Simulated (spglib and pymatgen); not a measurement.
**CeIn$_{7}$Pt$_{2}$ in I4/mmm**

Space group I4/mmm (No. 139); a = 4.593 Å, b = 4.593 Å, c = 23.267 Å, α = 90.00°, β = 90.00°, γ = 90.00°

| atom | site | symmetry | x | y | z |
|---|---|---|---|---|---|
| Ce | 2a | 4/mmm | 0.0000 | 0.0000 | 0.0000 |
| In | 8g | 2mm. | 0.0000 | 0.5000 | 0.1064 |
| In | 2b | 4/mmm | 0.0000 | 0.0000 | 0.5000 |
| In | 4d | -4m2 | 0.0000 | 0.5000 | 0.2500 |
| Pt | 4e | 4mm | 0.0000 | 0.0000 | 0.3204 |

The cell is strained by +3 % along [001]; perpendicular directions and fractional coordinates are kept.

### Question
What space group results, and how do the sites split?

### Answer
Tetragonal, point group 4/mmm (order 16, from 16), Pearson symbol tI20. Sites in one of the equivalent settings:

Space group I4/mmm (No. 139); a = b = 4.5926 Å, c = 23.9652 Å, α = β = γ = 90.00°

```json
[
 {"atom": "Ce", "site": "2a", "symmetry": "4/mmm", "x": "0.0000", "y": "0.0000", "z": "0.0000"},
 {"atom": "In", "site": "8g", "symmetry": "2mm.", "x": "0.0000", "y": "0.5000", "z": "0.1064"},
 {"atom": "In", "site": "2b", "symmetry": "4/mmm", "x": "0.0000", "y": "0.0000", "z": "0.5000"},
 {"atom": "In", "site": "4d", "symmetry": "-4m2", "x": "0.0000", "y": "0.5000", "z": "0.2500"},
 {"atom": "Pt", "site": "4e", "symmetry": "4mm", "x": "0.0000", "y": "0.0000", "z": "0.3204"}
]
```

Coordinates from mp-605867 of the Materials Project (computed, not measured). (spglib and pymatgen; tolerance 0.01 Å.)
